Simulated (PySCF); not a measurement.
Gas-phase reaction: AlH₂Cl + Cl₂ ⇌ AlCl₃ + H₂

Method: PySCF energies plus ideal-gas RRHO corrections (1 bar). † marks an energy on the PBE0/def2-TZVP geometry and frequencies; other levels use their own. CCSD(T) freezes the core. All species are closed-shell singlets. AlH₂Cl: computed as isolated molecules; such fragments, hydroxides, amides, oligomers or adducts are transient or little studied in the gas. CCSD(T) isn't extrapolated to the basis-set limit.

PBE/def2-TZVP† gives ΔH°(298 K) = -442 kJ.

Question: What do CCSD(T)/def2-SVP†, PBE0/def2-TZVP, ωB97X-V/def2-TZVP† give?

Answer: CCSD(T)/def2-SVP†: -481 kJ; PBE0/def2-TZVP: -457 kJ; ωB97X-V/def2-TZVP†: -463 kJ. For scale, ΔH°(298 K) is -442 kJ at this level, -465 kJ at ωB97M-V/def2-TZVP†, and runs from -506 to -310 kJ over the 20 levels computed.
